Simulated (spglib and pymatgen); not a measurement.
Space group P-1 (No. 2); a = 5.444 Å, b = 7.008 Å, c = 11.142 Å, α = 84.08°, β = 89.02°, γ = 70.84°

```json
[
 {"atom": "V", "site": "1g", "symmetry": "-1", "x": "0.0000", "y": "0.5000", "z": "0.5000"},
 {"atom": "V", "site": "1b", "symmetry": "-1", "x": "0.0000", "y": "0.0000", "z": "0.5000"},
 {"atom": "V", "site": "2i", "symmetry": "1", "x": "0.3901", "y": "0.2642", "z": "0.3516"},
 {"atom": "V", "site": "2i", "symmetry": "1", "x": "0.6126", "y": "0.2359", "z": "0.6428"},
 {"atom": "V", "site": "2i", "symmetry": "1", "x": "0.7775", "y": "0.0248", "z": "0.2105"},
 {"atom": "V", "site": "2i", "symmetry": "1", "x": "0.2133", "y": "0.4835", "z": "0.7931"},
 {"atom": "V", "site": "2i", "symmetry": "1", "x": "0.2033", "y": "0.7864", "z": "0.0573"},
 {"atom": "V", "site": "2i", "symmetry": "1", "x": "0.2053", "y": "0.2863", "z": "0.0540"},
 {"atom": "O", "site": "2i", "symmetry": "1", "x": "0.6318", "y": "0.1699", "z": "0.4856"},
 {"atom": "O", "site": "2i", "symmetry": "1", "x": "0.1076", "y": "0.2311", "z": "0.4504"},
 {"atom": "O", "site": "2i", "symmetry": "1", "x": "0.2783", "y": "0.5327", "z": "0.3995"},
 {"atom": "O", "site": "2i", "symmetry": "1", "x": "0.2470", "y": "0.4022", "z": "0.6383"},
 {"atom": "O", "site": "2i", "symmetry": "1", "x": "0.0268", "y": "0.9270", "z": "0.3309"},
 {"atom": "O", "site": "2i", "symmetry": "1", "x": "0.5042", "y": "0.0077", "z": "0.7035"},
 {"atom": "O", "site": "2i", "symmetry": "1", "x": "0.6774", "y": "0.2953", "z": "0.2509"},
 {"atom": "O", "site": "2i", "symmetry": "1", "x": "0.8023", "y": "0.4494", "z": "0.0271"},
 {"atom": "O", "site": "2i", "symmetry": "1", "x": "0.5442", "y": "0.1640", "z": "0.0570"},
 {"atom": "O", "site": "2i", "symmetry": "1", "x": "0.0507", "y": "0.0710", "z": "0.0929"},
 {"atom": "O", "site": "2i", "symmetry": "1", "x": "0.1300", "y": "0.2341", "z": "0.8763"},
 {"atom": "O", "site": "2i", "symmetry": "1", "x": "0.4192", "y": "0.6908", "z": "0.1804"},
 {"atom": "O", "site": "2i", "symmetry": "1", "x": "0.1505", "y": "0.3639", "z": "0.2093"}
]
```

Task: Decompose the zone-centre vibrations into irreducible representations and say which are IR or Raman active.

Result: Point group -1, 40 atoms in the primitive cell, 120 modes. Γ = 57Ag + 63Au. Acoustic: 3Au. IR active: 60Au. Raman active: 57Ag. Silent: none. (Labels as in phonopy's character tables, standard setting.)

Coordinates from mp-27151 of the Materials Project (computed, not measured). Worked out with spglib and pymatgen to 0.01 Å.
